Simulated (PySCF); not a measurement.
C2H4F, SMILES [CH2]CF, multiplicity 2.

Geometry: TPSSh-D3(BJ)/def2-TZVP. The isomer is the one that the SMILES or the coordinates give; other isomers of the formula were not compared.

Level of theory: TDA-PBE/def2-SVPD (PySCF).

Vertical excitations. 

```json
[
 {"state": "root 1", "energy (eV)": "4.87", "λ (nm)": "255", "f": "0.005", "main pairs": "β HOMO→LUMO 95 %"},
 {"state": "root 2", "energy (eV)": "4.97", "λ (nm)": "250", "f": "0.004", "main pairs": "β HOMO−1→LUMO 95 %"},
 {"state": "root 3", "energy (eV)": "5.55", "λ (nm)": "223", "f": "0.013", "main pairs": "α HOMO→LUMO 99 %"},
 {"state": "root 4", "energy (eV)": "6.21", "λ (nm)": "200", "f": "0.019", "main pairs": "α HOMO→LUMO+1 97 %"},
 {"state": "root 5", "energy (eV)": "6.51", "λ (nm)": "191", "f": "0.002", "main pairs": "α HOMO→LUMO+2 26 %, β HOMO−2→LUMO 71 %"},
 {"state": "root 6", "energy (eV)": "6.64", "λ (nm)": "187", "f": "0.011", "main pairs": "α HOMO→LUMO+2 72 %, β HOMO−2→LUMO 26 %"},
 {"state": "root 7", "energy (eV)": "7.02", "λ (nm)": "177", "f": "0.028", "main pairs": "α HOMO→LUMO+3 97 %"},
 {"state": "root 8", "energy (eV)": "7.81", "λ (nm)": "159", "f": "0.002", "main pairs": "β HOMO−3→LUMO 94 %"},
 {"state": "root 9", "energy (eV)": "7.93", "λ (nm)": "156", "f": "0.005", "main pairs": "α HOMO→LUMO+4 98 %"},
 {"state": "root 10", "energy (eV)": "8.24", "λ (nm)": "150", "f": "0.000", "main pairs": "α HOMO−1→LUMO 43 %, β HOMO→LUMO+1 53 %"}
]
```
Unrestricted roots are not spin-pure.
